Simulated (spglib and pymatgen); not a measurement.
Space group Imma (No. 74); a = 7.2797 Å, b = 10.4411 Å, c = 7.5263 Å, α = β = γ = 90.00°

```csv
atom,site,symmetry,x,y,z
Na,4a,2/m..,0.0000,0.0000,0.0000
Na,4d,.2/m.,0.2500,0.2500,0.7500
Mg,4c,.2/m.,0.2500,0.2500,0.2500
Fe,4b,2/m..,0.0000,0.0000,0.5000
F,8h,m..,0.0000,0.0927,0.7300
F,16j,1,0.3024,0.1157,0.0672
F,4e,mm2,0.0000,0.2500,0.1535
```

Q: Expand the sites to the full conventional cell.

A: 44 atoms, in fractional coordinates:

```csv
atom,x,y,z
Na,0.0000,0.0000,0.0000
Na,0.0000,0.5000,0.0000
Na,0.5000,0.0000,0.5000
Na,0.5000,0.5000,0.5000
Na,0.2500,0.2500,0.7500
Na,0.2500,0.7500,0.2500
Na,0.7500,0.2500,0.7500
Na,0.7500,0.7500,0.2500
Mg,0.2500,0.2500,0.2500
Mg,0.2500,0.7500,0.7500
Mg,0.7500,0.2500,0.2500
Mg,0.7500,0.7500,0.7500
Fe,0.0000,0.0000,0.5000
Fe,0.0000,0.5000,0.5000
Fe,0.5000,0.0000,0.0000
Fe,0.5000,0.5000,0.0000
F,0.0000,0.0927,0.7300
F,0.0000,0.4073,0.7300
F,0.0000,0.5927,0.2700
F,0.0000,0.9073,0.2700
F,0.5000,0.0927,0.7700
F,0.5000,0.4073,0.7700
F,0.5000,0.5927,0.2300
F,0.5000,0.9073,0.2300
F,0.1976,0.1157,0.4328
F,0.1976,0.3843,0.4328
F,0.1976,0.6157,0.5672
F,0.1976,0.8843,0.5672
F,0.3024,0.1157,0.0672
F,0.3024,0.3843,0.0672
F,0.3024,0.6157,0.9328
F,0.3024,0.8843,0.9328
F,0.6976,0.1157,0.0672
F,0.6976,0.3843,0.0672
F,0.6976,0.6157,0.9328
F,0.6976,0.8843,0.9328
F,0.8024,0.1157,0.4328
F,0.8024,0.3843,0.4328
F,0.8024,0.6157,0.5672
F,0.8024,0.8843,0.5672
F,0.0000,0.2500,0.1535
F,0.0000,0.7500,0.8465
F,0.5000,0.2500,0.3465
F,0.5000,0.7500,0.6535
```

The structure is the DFT-relaxed one (GGA, GGA+U or r2SCAN) of Materials Project entry mp-1210436. (spglib and pymatgen; tolerance 0.01 Å.)
